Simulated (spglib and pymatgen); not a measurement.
Space group P4/mmm (No. 123); a = b = 3.8252 Å, c = 12.1898 Å, α = β = γ = 90.00°

```
atom  site  symmetry       x       y       z
----  ----  --------  ------  ------  ------
Sr      2h       4mm  0.5000  0.5000  0.2062
Y       1d     4/mmm  0.5000  0.5000  0.5000
Tl      1a     4/mmm  0.0000  0.0000  0.0000
Cu      2g       4mm  0.0000  0.0000  0.3618
O       4i      2mm.  0.0000  0.5000  0.3801
O       2g       4mm  0.0000  0.0000  0.1740
O       1c     4/mmm  0.5000  0.5000  0.0000
```

Problem. How many optical modes are there at Γ, of which symmetry, and which show in IR and Raman spectra?

Solution. Point group 4/mmm, 13 atoms in the primitive cell, 39 modes. Γ = 4A1g + B1g + 5Eg + 7A2u + B2u + 8Eu. Acoustic: A2u + Eu. IR active: 6A2u + 7Eu. Raman active: 4A1g + B1g + 5Eg. Silent: B2u. (Labels as in phonopy's character tables, standard setting.)…

Coordinates from mp-9117 of the Materials Project (computed, not measured). (spglib and pymatgen; tolerance 0.01 Å.)
